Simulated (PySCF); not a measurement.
Gas-phase reaction: 6 CHF = 2 CHF2 + 2 C2HF + H2

Computed with PySCF and rigid-rotor harmonic-oscillator thermochemistry at 1 bar. † marks an energy on the PBE0/def2-TZVP geometry and frequencies. MP2 and CCSD(T) freeze the core. Open shells (unrestricted): CHF2 (multiplicity 2); the rest are closed-shell singlets. CHF, CHF2: computed as isolated molecules; such fragments, hydroxides, amides, oligomers or adducts are transient or little studied in the gas. MP2 isn't extrapolated to the basis-set limit; its ΔH°(298 K) is -1308.0 kJ in def2-SVP and -1279.3 kJ in def2-TZVPP. CCSD(T) isn't extrapolated to the basis-set limit; its ΔH°(298 K) is -1157.5 kJ in def2-SVP and -1130.7 kJ in def2-TZVPP. The harmonic model lacks anharmonicity and excited electronic states, which grow with temperature; levels with a mode under 35 cm⁻¹ are left out.

ΔH° and ΔS° at 298 K: CCSD(T)/def2-TZVPP† -1131 kJ, -239 J/K; M06-2X/def2-TZVP† -1206 kJ, -239 J/K; MP2/def2-SVP† -1308 kJ, -239 J/K.

### Question
With the heat capacities included, give log10 K (1 bar) at 1000, 1400, 1600, 2000, 2500 K from CCSD(T)/def2-TZVPP†, M06-2X/def2-TZVP†, MP2/def2-SVP†.

### Answer
```
T (K)  CCSD(T)/def2-TZVPP†  M06-2X/def2-TZVP†  MP2/def2-SVP†
-----  -------------------  -----------------  -------------
1000                  47.1               51.1           56.4
1400                  30.6               33.4           37.2
1600                  25.4               27.9           31.2
2000                  18.3               20.2           22.9
2500                  12.6               14.2           16.3
```
